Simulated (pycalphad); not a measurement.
Computed with pycalphad from the COST 507 light-alloy database (1999), at 1 atm. No gas phase is included, though pure Mg would boil below 1650 K. The database dates from 1999; later assessments differ in places, in temperatures and in the compounds included. Diffusion is slow at the low end, where real alloys seldom reach equilibrium.

Q: How does the equilibrium phase assembly of Al-0.83Mn-9.14Mg (at.%) change on cooling from 1650 K to 370 K?

A: 
| T (K) | phases above | phases below |
|---|---|---|
| 939.1 | LIQUID | AL6MN + LIQUID |
| 888.2 | AL6MN + LIQUID | AL6MN + FCC_A1 + LIQUID |
| 796.1 | AL6MN + FCC_A1 + LIQUID | AL6MN + FCC_A1 |
| 615.4 | AL6MN + FCC_A1 | AL6MN + ALMG_BETA + FCC_A1 |
| 441 ± 1 | AL6MN + ALMG_BETA + FCC_A1 | AL12MN + ALMG_BETA + FCC_A1 |
Changes were sought between steps of 40 K, so a narrower field can be missed.

Database names, with the compositions (at.%) that they take in these runs: AL6MN: Al 86 Mn 14; ALMG_BETA: Al 61 Mg 39; AL12MN: Al 92 Mn 8. FCC_A1 is fcc.
